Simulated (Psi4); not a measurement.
C$_{2}$H$_{5}$S, charge -1, singlet, at the geometry of the source list (a gas-phase anion, which may not be bound at this level); PBE0/6-31G** in Psi4.

Here is a job for Psi4.
```
memory 2 GB

molecule mol {
-1 1
  C     1.291493    0.270030    0.000000
  C    -0.222850    0.417030    0.000000
  S    -0.978918   -1.240666    0.000000
  H    -2.258196   -0.837120    0.000000
  H    -0.547820    0.967100    0.885793
  H    -0.547820    0.967100   -0.885793
  H     1.632054   -0.271737    0.885494
  H     1.632054   -0.271737   -0.885494
}

set basis 6-31g**
set reference rks
set scf_type pk
set puream true
set d_convergence 1e-8
set dft_radial_points 99
set dft_spherical_points 590

energy('pbe0')
print_variables()
```

Output, abridged:

```
   => Loading Basis Set <=

    Name: 6-31G**
    Role: ORBITAL
    Keyword: BASIS

         ---------------------------------------------------------
                                   SCF
               by Justin Turney, Rob Parrish, Andy Simmonett
                          and Daniel G. A. Smith
                              RKS Reference
         ---------------------------------------------------------

  ==> Geometry <==

    Molecular point group: cs
    Full point group: Cs

    Geometry (in Angstrom), charge = -1, multiplicity = 1:

       Center              X                  Y                   Z               Mass
    ------------   -----------------  -----------------  -----------------  -----------------
         C            1.595777315166     0.775904421821     0.000000000000    12.000000000000
         C            0.081434315166     0.922904421821     0.000000000000    12.000000000000
         S           -0.674633684834    -0.734791578179     0.000000000000    31.972071174400
         H           -1.953911684834    -0.331245578179     0.000000000000     1.007825032230
         H           -0.243535684834     1.472974421821     0.885793000000     1.007825032230
         H           -0.243535684834     1.472974421821    -0.885793000000     1.007825032230
         H            1.936338315166     0.234137421821     0.885494000000     1.007825032230
         H            1.936338315166     0.234137421821    -0.885494000000     1.007825032230

  Running in cs symmetry.

  Rotational constants: A =      0.95943  B =      0.19886  C =      0.17557 [cm^-1]
  Rotational constants: A =  28763.06407  B =   5961.80820  C =   5263.49746 [MHz]
  Nuclear repulsion =   99.852313481018982

  Charge       = -1
  Multiplicity = 1
  Electrons    = 34
  Nalpha       = 17
  Nbeta        = 17

  ==> Algorithm <==

  SCF Algorithm Type is PK.
  DIIS enabled.
  MOM disabled.
  Fractional occupation disabled.
  Guess Type is SAD.
  Energy threshold   = 1.00e-06
  Density threshold  = 1.00e-08
  Integral threshold = 1.00e-12

  ==> Primary Basis <==

  Basis Set: 6-31G**
    Blend: 6-31G**
    Number of shells: 35
    Number of basis functions: 71
    Number of Cartesian functions: 74
    Spherical Harmonics?: true
    Max angular momentum: 2

  ==> DFT Potential <==

   => LibXC <=

    Version 7.1.2
    S. Lehtola, C. Steigemann, M. J. T. Oliveira, and M. A. L. Marques,  SoftwareX 7, 1–5 (2018) (10.1016/j.softx.2017.11.002)

   => Composite Functional: PBE0 <=

[...]
   @RKS iter   8:  -477.06911348991991   -2.77373e-06   8.98445e-06 DIIS
   @RKS iter   9:  -477.06911378505248   -2.95133e-07   2.04338e-06 DIIS
   @RKS iter  10:  -477.06911381155379   -2.65013e-08   4.78388e-07 DIIS
   @RKS iter  11:  -477.06911381356042   -2.00663e-09   1.30733e-07 DIIS
   @RKS iter  12:  -477.06911381361857   -5.81508e-11   3.91488e-08 DIIS
   @RKS iter  13:  -477.06911381362147   -2.89901e-12   3.80917e-09 DIIS
  Energy and wave function converged.

  ==> Post-Iterations <==

   Electrons on quadrature grid:
      Ntotal   =   33.9999997855 ; deviation = -2.145e-07

    Orbital Energies [Eh]
    ---------------------

    Doubly Occupied:

[...]
    Virtual:

[...]
    Final Occupation by Irrep:
             Ap   App
    DOCC [    13,    4 ]
    NA   [    13,    4 ]
    NB   [    13,    4 ]

  @RKS Final Energy:  -477.06911381362147

   => Energetics <=

    Nuclear Repulsion Energy =             99.8523134810189816
    One-Electron Energy =                -861.2411810454879060
    Two-Electron Energy =                 313.3894993209523818
    DFT Exchange-Correlation Energy =     -29.0697455701049385
    Empirical Dispersion Energy =           0.0000000000000000
    VV10 Nonlocal Energy =                  0.0000000000000000
    Total Energy =                       -477.0691138136214704

Computation Completed

Properties will be evaluated at   0.000000,   0.000000,   0.000000 [a0]

Properties computed using the SCF density matrix

 Multipole Moments:

 ------------------------------------------------------------------------------------
     Multipole            Electronic (a.u.)      Nuclear  (a.u.)        Total (a.u.)
 ------------------------------------------------------------------------------------

 L = 1.  Multiply by 2.5417464519 to convert [e a0] to [Debye]
 Dipole X            :         -3.1402630            1.3243662           -1.8158968
 Dipole Y            :         -3.3838058            2.8708075           -0.5129983
 Dipole Z            :          0.0000000            0.0000000            0.0000000
 Magnitude           :                                                    1.8869681

 ------------------------------------------------------------------------------------

  Variable Map:
  ----------------------------------------------------------------------------
[...]
  Array Variable Map:
  ----------------------------------------------------------------------------
[...]
[...]
```
